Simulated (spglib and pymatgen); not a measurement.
# HfCrSi in Pnma

Space group Pnma (No. 62); a = 6.730 Å, b = 3.457 Å, c = 7.856 Å, α = β = γ = 90.00°

```json
[
 {"atom": "Hf", "site": "4c", "symmetry": ".m.", "x": "0.0415", "y": "0.2500", "z": "0.3298"},
 {"atom": "Cr", "site": "4c", "symmetry": ".m.", "x": "0.1263", "y": "0.2500", "z": "0.9385"},
 {"atom": "Si", "site": "4c", "symmetry": ".m.", "x": "0.2388", "y": "0.7500", "z": "0.1317"}
]
```

### Question
Decompose the zone-centre vibrations into irreducible representations and say which are IR or Raman active.

### Answer
Point group mmm, 12 atoms in the primitive cell, 36 modes. Γ = 6Ag + 3B1g + 6B2g + 3B3g + 3Au + 6B1u + 3B2u + 6B3u. Acoustic: B1u + B2u + B3u. IR active: 5B1u + 2B2u + 5B3u. Raman active: 6Ag + 3B1g + 6B2g + 3B3g. Silent: 3Au. (Labels as in phonopy's character tables, standard setting.)

Coordinates from mp-1102342 of the Materials Project (computed, not measured). By spglib and pymatgen, symprec 0.01 Å.
